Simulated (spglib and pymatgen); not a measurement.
Simulated powder pattern, Fe Kα, λ = 1.93735 Å (kinematic, ideal powder, no thermal factors, no anomalous dispersion; the 14 strongest lines at most, above 1 %, up to 2θ = 90°):

```
2θ (°)  I/Imax (%)
------  ----------
29.96           36
31.22           37
35.94           28
40.31          100
42.38           29
43.39           67
45.37           63
47.11           89
48.41           31
52.99           19
61.96           36
62.27           20
68.34           22
85.44           20
```

To which candidate does the pattern belong?
(A) Nd(CoB)2, I4/mmm (No. 139), a = b = 3.5668 Å, c = 9.9318 Å, α = β = γ = 90.00°
(B) NdRh3C, Pm-3m (No. 221), a = b = c = 4.2069 Å, α = β = γ = 90.00°
(C) NdCoC2, Cc (No. 9), a = 5.3551 Å, b = 5.3601 Å, c = 7.3578 Å, α = γ = 90.00°, β = 101.89°
(D) NdNiC2, Amm2 (No. 38), a = 3.8473 Å, b = 4.5114 Å, c = 6.0872 Å, α = β = γ = 90.00°

C, NdCoC2, Cc (No. 9), a = 5.3551 Å, b = 5.3601 Å, c = 7.3578 Å, α = γ = 90.00°, β = 101.89°

Other candidates: NdRh3C, DFT-relaxed, Materials Project mp-16287; NdNiC2, DFT-relaxed, Materials Project mp-5383; Nd(CoB)2, DFT-relaxed, Materials Project mp-5553.

The structure is the DFT-relaxed one (GGA, GGA+U or r2SCAN) of Materials Project entry mp-8761. Analysis: spglib and pymatgen, 0.01 Å.
